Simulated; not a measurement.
Breaking a bond: SMILES O=CO. The C2–H5 bond (C2 also carries O, O; H5 carries nothing else) is varied alone, starting from the PBE0/def2-TZVP optimised geometry.

Methods: RKS-PBE = restricted PBE/cc-pVTZ; RKS-CAM-B3LYP = restricted CAM-B3LYP/cc-pVTZ; RKS-B3LYP = restricted B3LYP/cc-pVTZ; UKS-PBE = unrestricted PBE/cc-pVTZ; UKS-B3LYP = unnamed code with unrestricted B3LYP/cc-pVTZ; UKS-CAM-B3LYP = unrestricted CAM-B3LYP/cc-pVTZ; NEVPT2 = SC NEVPT2 on CASSCF(2,2)/cc-pVTZ, frozen core; UCCSD(T) = unnamed code with CCSD(T) on UHF/cc-pVTZ, frozen core; MRCISD+Q = FIC MRCISD+Q on CASSCF(2,2)/cc-pVTZ, frozen core.

Cost and agreement with MRCISD+Q over the 21 points of the scan, with MRCISD+Q as yardstick. Costs are rough ratios of core time on shared cores, each with its mean field (Kohn-Sham runs search longer for lower solutions than correlated ones do); the miss is the largest difference from MRCISD+Q of the curve after the mean shift, in kcal/mol.

**Question.** Which of them comes closest to MRCISD+Q within 20 times the cost of the cheapest?

**Answer.** UKS-B3LYP, 2.0 kcal/mol off at most.

| level | relative cost | largest difference |
|---|---|---|
| RKS-PBE | 1 | 20.9 |
| RKS-CAM-B3LYP | 1 | 45.5 |
| RKS-B3LYP | 1 | 31.4 |
| UKS-PBE | 2 | 4.3 |
| UKS-B3LYP | 3 | 2.0 |
| UKS-CAM-B3LYP | 4 | 4.2 |
| NEVPT2 | 8 | 2.8 |
| UCCSD(T) | 40 | 3.1 |

Costs within a factor of two of each other count as equal.

The restricted form behind RKS-PBE, RKS-CAM-B3LYP, RKS-B3LYP keeps the bonding electrons paired and can't separate into open-shell fragments. The unrestricted determinant behind UKS-PBE, UKS-B3LYP is spin-contaminated at 2.21 to 3.80 Å (<S²> up to 1.0, against 0.00 for a pure singlet). The unrestricted determinant behind UKS-CAM-B3LYP is spin-contaminated at 1.99 to 3.80 Å (<S²> up to 1.0, against 0.00 for a pure singlet). The unrestricted determinant behind UCCSD(T) is spin-contaminated at 1.65 to 3.80 Å (<S²> up to 1.0, against 0.00 for a pure singlet).
